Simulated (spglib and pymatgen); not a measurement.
CeSb: cubic, a = 6.4863 Å, b = 6.4863 Å, c = 6.4863 Å, α = 90.00°, β = 90.00°, γ = 90.00°.

Task: Compute d for (032) and (-1 -2 3) and their interplanar angle.

Result: d(032) = 1.799 Å, d(-1 -2 3) = 1.734 Å, angle between normals 90.0°; both lie in the zone [13 -2 3].

Task: Give the spacings of the planes (-1 2 3) and (332) and the angle between them.

Result: d(-1 2 3) = 1.734 Å, d(332) = 1.383 Å, angle between normals 59.1°; both lie in the zone [-5 11 -9].

Task: Compute d for (121) and (-1 1 0) and their interplanar angle.

Result: d(121) = 2.648 Å, d(-1 1 0) = 4.586 Å, angle between normals 73.2°; both lie in the zone [-1 -1 3].

Coordinates from mp-387 of the Materials Project (computed, not measured). (spglib and pymatgen; tolerance 0.01 Å.)
